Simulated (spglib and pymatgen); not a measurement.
Pd: one structure

A powder of Pd is hexagonal.

Simulated powder pattern, Mo Kα, λ = 0.71073 Å (kinematic, ideal powder, no thermal factors, no anomalous dispersion; the 18 strongest lines at most, above 1 %, up to 2θ = 45°):

```
2θ (°)  I/Imax (%)
------  ----------
16.95           23
17.66           28
19.13          100
24.58           16
29.59           18
31.74           21
34.29          2.7
34.67           21
35.47           15
35.77          3.2
38.83          3.6
39.83          3.3
43.94          7.1
```

What lattice and cell parameters give these lines?

Centring P, a = b = 2.784 Å, c = 4.629 Å, α = β = 90.00°, γ = 120.00°. Lines: 16.95° (1 0 -1 0), 17.66° (0002), 19.13° (1 0 -1 1), 24.58° (1 0 -1 2), 29.59° (1 1 -2 0), 31.74° (1 0 -1 3), 34.29° (2 0 -2 0), 34.67° (1 1 -2 2), 35.47° (2 0 -2 1), 35.77° (0004), 38.83° (2 0 -2 2), 39.83° (1 0 -1 4), 43.94° (2 0 -2 3). The structure behind the pattern has space group P6₃/mmc (No. 194); the lines alone need not fix it.

Structure: Materials Project mp-2646997, relaxed with DFT. Analysis: spglib and pymatgen, 0.01 Å.
